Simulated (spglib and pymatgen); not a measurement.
K$_{6}$Pb$_{2}$O$_{5}$ in P-1

```cif
data_K12O10Pb4
_chemical_formula_sum 'K12 Pb4 O10'
_space_group_name_H-M_alt 'P-1'
_space_group_IT_number 2
_space_group_name_Hall '-P 1'
_cell_length_a 6.40621
_cell_length_b 7.60698
_cell_length_c 12.45444
_cell_angle_alpha 78.848
_cell_angle_beta 84.134
_cell_angle_gamma 87.783
loop_
_atom_site_label
_atom_site_type_symbol
_atom_site_symmetry_multiplicity
_atom_site_Wyckoff_symbol
_atom_site_fract_x
_atom_site_fract_y
_atom_site_fract_z
_atom_site_occupancy
K1 K 2 i 0.43330 0.60760 0.36530 1
K2 K 2 i 0.07920 0.59280 0.61650 1
K3 K 2 i 0.31600 0.94920 0.12300 1
K4 K 2 i 0.30470 0.48780 0.12220 1
K5 K 2 i 0.22180 0.29940 0.87470 1
K6 K 2 i 0.40990 0.13280 0.37530 1
Pb1 Pb 2 i 0.08690 0.12870 0.64520 1
Pb2 Pb 2 i 0.75890 0.21040 0.13600 1
O1 O 2 i 0.35230 0.05150 0.75530 1
O2 O 2 i 0.51510 0.24220 0.02640 1
O3 O 2 i 0.25420 0.32600 0.52190 1
O4 O 2 i 0.61960 0.38310 0.24300 1
O5 O 2 i 0.08060 0.69410 0.25800 1
```

Task: How many optical modes are there at Γ, of which symmetry, and which show in IR and Raman spectra?

Result: Point group -1, 26 atoms in the primitive cell, 78 modes. Γ = 39Ag + 39Au. Acoustic: 3Au. IR active: 36Au. Raman active: 39Ag. Silent: none. (Labels as in phonopy's character tables, standard setting.)

Structure: Materials Project mp-505187, relaxed with DFT. By spglib and pymatgen, symprec 0.01 Å.
